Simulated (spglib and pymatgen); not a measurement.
Space group F-43m (No. 216); a = 10.789 Å, b = 10.789 Å, c = 10.789 Å, α = 90.00°, β = 90.00°, γ = 90.00°

```
atom  site  symmetry       x       y       z
----  ----  --------  ------  ------  ------
Mn      4b      -43m  0.5000  0.5000  0.5000
Cr     16e       .3m  0.8748  0.8748  0.8748
Cd      4c      -43m  0.2500  0.2500  0.2500
Se     16e       .3m  0.1095  0.1095  0.1095
Se     16e       .3m  0.6360  0.6360  0.6360
```

Question: Decompose the zone-centre vibrations into irreducible representations and say which are IR or Raman active.

Answer: Point group -43m, 14 atoms in the primitive cell, 42 modes. Γ = 3A1 + 3E + 3T1 + 8T2. Acoustic: T2. IR active: 7T2. Raman active: 3A1 + 3E + 7T2. Silent: 3T1. (Labels as in phonopy's character tables, standard setting.)

Question: State what symmetry allows for the dielectric, piezoelectric and elastic tensors.

Answer: 
* **Point group**: -43m
* **Centre of inversion**: no
* **Chiral (Sohncke) group**: no
* **Spontaneous polarisation**: forbidden
* **Dielectric tensor**: 1 independent; non-zero ε11, ε22, ε33
* **Piezoelectric tensor**: 1 independent; non-zero d14, d25, d36
* **Elastic tensor**: 3 independent; non-zero C11, C12, C13, C22, C23, C33, C44, C55, C66

(Cartesian frame: a along x, b in the xy plane; Voigt indices.)

The structure is the DFT-relaxed one (GGA, GGA+U or r2SCAN) of Materials Project entry mp-1221753. (spglib and pymatgen; tolerance 0.01 Å.)
